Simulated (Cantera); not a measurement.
Standard-state values (1 bar) from the NASA 1993 polynomials, evaluated with Cantera. Values are per mole of reaction as written; species without (g) are pure solids or liquids, kept so even where they would boil at 1 bar.

2 H(g) + 4 KF + H2O2(g) ⇌ 4 HF(g) + 2 K2O

| T (K) | ΔH° (kJ) | ΔS° (J/K) | ΔG° (kJ) | log10 K |
|---|---|---|---|---|
| 748 | 159.3 | 156.2 | 42.5 | -2.97 |
| 773 | ___ | ___ | ___ | ___ |
| 798 | 159.3 | 156.1 | 34.7 | -2.27 |
| 823 | ___ | ___ | ___ | ___ |
| 848 | ___ | ___ | ___ | ___ |
| 873 | ___ | ___ | ___ | ___ |

**Question.** Some entries are withheld; supply them.

**Answer.** 
- 773, ΔH° (kJ): 159.3
- 773, ΔS° (J/K): 156.1
- 773, ΔG° (kJ): 38.6
- 773, log10 K: -2.61
- 823, ΔH° (kJ): 159.2
- 823, ΔS° (J/K): 156.1
- 823, ΔG° (kJ): 30.8
- 823, log10 K: -1.96
- 848, ΔH° (kJ): 159.2
- 848, ΔS° (J/K): 156.1
- 848, ΔG° (kJ): 26.9
- 848, log10 K: -1.66
- 873, ΔH° (kJ): 159.2
- 873, ΔS° (J/K): 156.1
- 873, ΔG° (kJ): 23.0
- 873, log10 K: -1.38
